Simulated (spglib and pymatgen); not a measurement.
Space group Pna2₁ (No. 33); a = 10.506 Å, b = 4.702 Å, c = 8.651 Å, α = β = γ = 90.00°

| atom | site | symmetry | x | y | z |
|---|---|---|---|---|---|
| Li | 4a | 1 | 0.0873 | 0.0216 | 0.3256 |
| Li | 4a | 1 | 0.3661 | 0.0340 | 0.1227 |
| V | 4a | 1 | 0.1109 | 0.4826 | 0.0050 |
| P | 4a | 1 | 0.2185 | 0.0848 | 0.8077 |
| O | 4a | 1 | 0.2202 | 0.6882 | 0.1520 |
| O | 4a | 1 | 0.0837 | 0.2346 | 0.8143 |
| O | 4a | 1 | 0.2848 | 0.2612 | 0.3171 |
| O | 4a | 1 | 0.2134 | 0.7386 | 0.4440 |
| O | 4a | 1 | 0.0114 | 0.2974 | 0.4746 |
| O | 4a | 1 | 0.0492 | 0.2551 | 0.1318 |

### Question
Decompose the zone-centre vibrations into irreducible representations and say which are IR or Raman active.

### Answer
Point group mm2, 40 atoms in the primitive cell, 120 modes. Γ = 30A1 + 30A2 + 30B1 + 30B2. Acoustic: A1 + B1 + B2. IR active: 29A1 + 29B1 + 29B2. Raman active: 29A1 + 30A2 + 29B1 + 29B2. Silent: none. (Labels as in phonopy's character tables, standard setting.)

Structure: Materials Project mp-616566, relaxed with DFT. By spglib and pymatgen, symprec 0.01 Å.
